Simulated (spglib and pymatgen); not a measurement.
## Cr2CuSe4: a form to analyse

The cell below is in an arbitrary setting: basis, origin, orientation and order of atoms are not standard.

```yaml
crystal:
  lattice:
    - [-5.18483, 5.18483, 0.00000]
    - [10.36966, 5.18483, 5.18483]
    - [5.18483, 5.18483, 0.00000]
  atoms:
    - { symbol: Cr, position: [0.15751, 0.31221, 0.95903] }
    - { symbol: Cr, position: [0.15751, 0.31221, 0.45903] }
    - { symbol: Cr, position: [0.15751, 0.81221, 0.45903] }
    - { symbol: Cr, position: [0.65751, 0.81221, 0.45903] }
    - { symbol: Cu, position: [0.53251, 0.06221, 0.58403] }
    - { symbol: Cu, position: [0.78251, 0.56221, 0.33403] }
    - { symbol: Se, position: [0.40049, 0.79817, 0.71605] }
    - { symbol: Se, position: [0.91453, 0.29817, 0.73009] }
    - { symbol: Se, position: [0.92857, 0.32625, 0.18797] }
    - { symbol: Se, position: [0.91453, 0.82625, 0.20201] }
    - { symbol: Se, position: [0.40049, 0.32625, 0.18797] }
    - { symbol: Se, position: [0.91453, 0.82625, 0.67393] }
    - { symbol: Se, position: [0.40049, 0.79817, 0.24413] }
    - { symbol: Se, position: [0.38645, 0.29817, 0.73009] }
```

**Question.** What is the symmetry of this crystal? Give space group, standard cell and sites.

**Answer.** Cubic, point group m-3m, Pearson symbol cF56, spinel structure; the primitive cell holds 14 atoms. Sites, in one of the equivalent choices of origin:

Space group Fd-3m, origin choice 1 (No. 227); a = b = c = 10.370 Å, α = β = γ = 90.00°

```json
[
 {"atom": "Cr", "site": "16c", "symmetry": ".-3m", "x": "0.1250", "y": "0.1250", "z": "0.1250"},
 {"atom": "Cu", "site": "8b", "symmetry": "-43m", "x": "0.5000", "y": "0.5000", "z": "0.5000"},
 {"atom": "Se", "site": "32e", "symmetry": ".3m", "x": "0.3680", "y": "0.3680", "z": "0.3680"}
]
```

Structure: Materials Project mp-3880, relaxed with DFT. Worked out with spglib and pymatgen to 0.01 Å.
